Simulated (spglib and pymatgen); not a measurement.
Space group Fm-3m (No. 225); a = b = c = 12.073 Å, α = β = γ = 90.00°

```tsv
atom	site	symmetry	x	y	z
Sc	24e	4m.m	0.0000	0.0000	0.3041
Al	32f	.3m	0.1194	0.1194	0.1194
Al	32f	.3m	0.3336	0.3336	0.3336
Ni	4a	m-3m	0.0000	0.0000	0.0000
Ni	24d	m.mm	0.0000	0.2500	0.2500
```

Task: What layers does a cut along (001) meet, and what is the surface unit cell?

Result: Surface mesh 8.537 Å × 8.537 Å, angle 90.0°, area 72.88 Å². The stacking repeats (up to a lateral shift) every 6.037 Å. Layers (atoms within 0.1 Å grouped), per mesh:

| layer | height (Å) | atoms | gap to next (Å) |
|---|---|---|---|
| 1 | 0.00 | Ni3 Sc4 | 1.44 |
| 2 | 1.44 | Al4 | 0.57 |
| 3 | 2.01 | Al4 | 0.36 |
| 4 | 2.36 | Sc | 0.65 |
| 5 | 3.02 | Ni4 | 0.65 |
| 6 | 3.67 | Sc | 0.36 |
| 7 | 4.03 | Al4 | 0.57 |
| 8 | 4.59 | Al4 | 1.44 |

Coordinates from mp-1194264 of the Materials Project (computed, not measured). (spglib and pymatgen; tolerance 0.01 Å.)
